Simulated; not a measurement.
A self-consistent single point of MoSi2 (I4mm, 3 atoms in the cell) with the unnamed code.

Level of theory: PBE, norm-conserving files (source: dft) (plane waves; the unnamed code).

```yaml
crystal:
  lattice:
    - [-1.59698, 1.59698, 3.90537]
    - [1.59698, -1.59698, 3.90537]
    - [1.59698, 1.59698, -3.90537]
  atoms:
    - { symbol: Si, position: [0.67140, 0.67140, 0.00000] }
    - { symbol: Si, position: [0.33500, 0.33500, 0.00000] }
    - { symbol: Mo, position: [0.00000, 0.00000, 0.00000] }
```

Reference input (self-consistent single point, DFT, PBE, plane waves, default PAW files): basis.ecutwfc = 420 eV; kpoints.mp_grid.grid = 12 12 12; hamiltonian.xc = pbe; hamiltonian.pseudopotentials = {kind: paw} (the program's default PAW files); scf.occupations.method = gaussian; scf.occupations.width = 0.1 eV. This run's input differs from it in these lines:

Input for the unnamed code:
```diff
@@ -11,3 +11,3 @@
 basis:
-  ecutwfc: 420.0
+  ecutwfc: 760.0
 kpoints:
@@ -16,3 +16,3 @@
   xc: pbe
-  pseudopotentials: { kind: paw }
+  pseudopotentials: { kind: nc, source: dft }
 scf:
```

Log, with long lists cut:

```
SCF iter   1: F=—  HF=-2144.579911 eV  |F-HF|=—  |Δ(HF+E_count)|=         —  Δρ=9.45e-2  dr2=5.22e0  ethr=3.10e-3  ⟨swp⟩=5.9  Hψ=14625  notcnv=0
all-band conjugate gradients solve this SCF's bands
preconditioner: auto → Kerker (q_TF=auto, 2.471 Å⁻¹)
SCF iter   2: F=—  HF=-2143.442179 eV  |F-HF|=—  |Δ(HF+E_count)|=    1.14e0  Δρ=3.12e-2  dr2=2.87e-1  ethr=3.10e-3  ⟨swp⟩=3.0  Hψ=6477  notcnv=0  defer=5
   [... lines left out ...]
SCF iter   5: F=—  HF=-2143.379978 eV  |F-HF|=—  |Δ(HF+E_count)|=   2.75e-4  Δρ=5.30e-4  dr2=1.75e-4  ethr=6.35e-6  ⟨swp⟩=2.1  Hψ=4054  notcnv=0  defer=5
SCF iter   6: F=—  HF=-2143.379943 eV  |F-HF|=—  |Δ(HF+E_count)|=   3.47e-5  Δρ=6.25e-5  dr2=2.25e-6  ethr=7.95e-7  ⟨swp⟩=2.4  Hψ=3411  notcnv=0  defer=5
SCF iter   7: F=—  HF=-2143.379985 eV  |F-HF|=—  |Δ(HF+E_count)|=   4.16e-5  Δρ=6.23e-6  dr2=1.17e-8  ethr=4.55e-10  ⟨swp⟩=5.2  Hψ=14222  notcnv=0
SCF iter   8: F=-2143.379985 eV  HF=-2143.379985 eV  |F-HF|=8.39e-10  |Δ(HF+E_count)|=  9.33e-10  Δρ=1.30e-6  dr2=1.08e-9  ethr=5.32e-11  ⟨swp⟩=2.0  Hψ=7795  notcnv=0
SCF 1 converged in 8 iterations: F = -2143.379985 eV  dr2 = 1.08e-9
Free energy (F): -2143.379985 eV
Internal energy: -2143.378723 eV  (E = F + TS)
E sigma→0 (E₀):  -2143.379354 eV
Entropy (-TS):   -0.001261 eV (-0.420 meV/atom)
Fermi energy:    16.297902 eV
--- Forces (eV/Å), atoms counted from 1 ---
  atom   1  Si    -0.00000000     0.00000000    -0.62246399
  atom   2  Si     0.00000000    -0.00000000     0.26682856
  atom   3  Mo     0.00000000     0.00000000     0.35563413
--- Stress (GPa, compression-positive) ---
        4.253293       0.000000       0.000000
        0.000000       4.253293       0.000000
        0.000000       0.000000       5.320764
  P = ⅓ Tr σ = 4.6091 GPa (46.091 kbar)
  The stress holds the Pulay correction. Without it, at fixed plane waves, as pw.x and ABINIT print it: P = -0.1540 GPa
```

The run converged in 8 iterations. Against the reference run the pressure hardly changes (4.56 to 4.61 GPa) and the largest force hardly changes (0.624 to 0.622 eV/Å).

The starting cell has typed, rounded lattice constants, without a prior relaxation at this level. Its lattice was rescaled by up to half a per cent. One atom was moved a little off its site on purpose. Spin polarisation is off. The unnamed code's pressure includes its estimate of the finite-basis (Pulay) stress. Without the estimate this run gives -0.15 GPa. The cutoff lies below the one recommended for these files.
